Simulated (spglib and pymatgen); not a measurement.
Space group P6₃mc (No. 186); a = 4.7196 Å, b = 4.7196 Å, c = 15.4718 Å, α = 90.00°, β = 90.00°, γ = 120.00°

```csv
atom,site,symmetry,x,y,z
Nb,2b,3m.,0.6667,0.3333,0.1691
Nb,2a,3m.,0.0000,0.0000,0.3998
Nb,2a,3m.,0.0000,0.0000,0.0898
Co,6c,.m.,0.5003,0.0005,0.4986
Co,6c,.m.,0.1648,0.3295,0.2504
Co,2b,3m.,0.6667,0.3333,0.3482
Co,2b,3m.,0.3333,0.6667,0.3723
Co,2b,3m.,0.3333,0.6667,0.1237
```

The cell is strained by -2 % along [111]; perpendicular directions and fractional coordinates are kept.

### Question
What space group results, and how do the sites split?

### Answer
Monoclinic, point group m (order 2, from 12), Pearson symbol mS48. Sites in one of the equivalent settings:

Space group Cc (No. 9); a = 4.712 Å, b = 8.175 Å, c = 15.189 Å, α = 90.00°, β = 90.65°, γ = 90.00°

```json
[
 {"atom": "Nb", "site": "4a", "symmetry": "1", "x": "0.0000", "y": "0.6667", "z": "0.3309"},
 {"atom": "Nb", "site": "4a", "symmetry": "1", "x": "0.0000", "y": "0.0000", "z": "0.1002"},
 {"atom": "Nb", "site": "4a", "symmetry": "1", "x": "0.0000", "y": "0.0000", "z": "0.4102"},
 {"atom": "Co", "site": "4a", "symmetry": "1", "x": "0.2504", "y": "0.2499", "z": "0.0014"},
 {"atom": "Co", "site": "4a", "symmetry": "1", "x": "0.0000", "y": "0.5003", "z": "0.0014"},
 {"atom": "Co", "site": "4a", "symmetry": "1", "x": "0.2496", "y": "0.2501", "z": "0.5014"},
 {"atom": "Co", "site": "4a", "symmetry": "1", "x": "0.2529", "y": "0.4176", "z": "0.2496"},
 {"atom": "Co", "site": "4a", "symmetry": "1", "x": "0.0000", "y": "0.1648", "z": "0.2496"},
 {"atom": "Co", "site": "4a", "symmetry": "1", "x": "0.2471", "y": "0.0824", "z": "0.7496"},
 {"atom": "Co", "site": "4a", "symmetry": "1", "x": "0.0000", "y": "0.6667", "z": "0.1517"},
 {"atom": "Co", "site": "4a", "symmetry": "1", "x": "0.0000", "y": "0.3333", "z": "0.1277"},
 {"atom": "Co", "site": "4a", "symmetry": "1", "x": "0.0000", "y": "0.3333", "z": "0.3763"}
]
```

The structure is the DFT-relaxed one (GGA, GGA+U or r2SCAN) of Materials Project entry mp-570557. (spglib and pymatgen; tolerance 0.01 Å.)
